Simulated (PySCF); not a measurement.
Gas-phase reaction: 3 SnH2F2 + O2 → 2 SnF3 + 2 H2O + SnH2

Energies from PySCF, thermal terms from the rigid-rotor harmonic-oscillator model, ideal gas at 1 bar. † marks an energy on the PBE0/def2-TZVP geometry and frequencies; other levels use their own. MP2 freezes the core. Open shells (unrestricted): O2 (multiplicity 3), SnF3 (multiplicity 2); the rest are closed-shell singlets. Sn: scalar-relativistic def2 core potential, no spin-orbit coupling. SnH2F2, SnF3, SnH2: computed as isolated molecules; such fragments, hydroxides, amides, oligomers or adducts are transient or little studied in the gas. MP2 isn't extrapolated to the basis-set limit; its ΔH°(298 K) is -133.2 kJ in def2-SVP and -200.0 kJ in def2-TZVPP. The harmonic model lacks anharmonicity and excited electronic states, which grow with temperature; levels with a mode under 35 cm⁻¹ are left out.

ΔH° and ΔS° at 298 K: M06-2X/def2-TZVP† -190 kJ, 158 J/K; MP2/def2-SVP† -133 kJ, 158 J/K; MP2/def2-TZVPP† -200 kJ, 158 J/K; PBE/def2-SVP -141 kJ, 163 J/K; PBE0/def2-TZVP -166 kJ, 158 J/K.

Task: With the heat capacities included, give log10 K (1 bar) at 600, 1600, 1800, 2000, 2500 K from M06-2X/def2-TZVP†, MP2/def2-SVP†, MP2/def2-TZVPP†, PBE/def2-SVP, PBE0/def2-TZVP.

Result: 
| T (K) | M06-2X/def2-TZVP† | MP2/def2-SVP† | MP2/def2-TZVPP† | PBE/def2-SVP | PBE0/def2-TZVP |
|---|---|---|---|---|---|
| 600 | 24.8 | 19.8 | 25.6 | 20.7 | 22.7 |
| 1600 | 13.8 | 11.9 | 14.1 | 12.4 | 13.0 |
| 1800 | 13.0 | 11.3 | 13.3 | 11.8 | 12.3 |
| 2000 | 12.3 | 10.8 | 12.6 | 11.2 | 11.7 |
| 2500 | 11.1 | 9.9 | 11.3 | 10.2 | 10.5 |
